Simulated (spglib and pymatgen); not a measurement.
**PrPt: a form to analyse**

An unreduced description of a crystal follows.

```yaml
crystal:
  lattice:
    - [-1.89649, -0.56167, -8.51220]
    - [4.59367, -3.35400, -0.80214]
    - [-2.72481, -3.33020, -1.67974]
  atoms:
    - { symbol: Pr, position: [0.87534, 0.89499, 0.55031] }
    - { symbol: Pr, position: [0.50908, 0.61889, 0.41657] }
    - { symbol: Pr, position: [0.00908, 0.39499, 0.91657] }
    - { symbol: Pr, position: [0.37534, 0.11889, 0.05031] }
    - { symbol: Pt, position: [0.23663, 0.60440, 0.18902] }
    - { symbol: Pt, position: [0.73663, 0.40948, 0.68902] }
    - { symbol: Pt, position: [0.64779, 0.10440, 0.27786] }
    - { symbol: Pt, position: [0.14779, 0.90948, 0.77786] }
```

Q: What is the symmetry of this crystal? Give space group, standard cell and sites.

A: Orthorhombic, point group mmm, Pearson symbol oP8; the primitive cell holds 8 atoms. Sites, in one of the equivalent choices of origin:

Space group Pnma (No. 62); a = 7.418 Å, b = 4.619 Å, c = 5.744 Å, α = β = γ = 90.00°

| atom | site | symmetry | x | y | z |
|---|---|---|---|---|---|
| Pr | 4c | .m. | 0.1831 | 0.2500 | 0.1381 |
| Pt | 4c | .m. | 0.0444 | 0.2500 | 0.6525 |

Structure: Materials Project mp-1078557, relaxed with DFT. (spglib and pymatgen; tolerance 0.01 Å.)
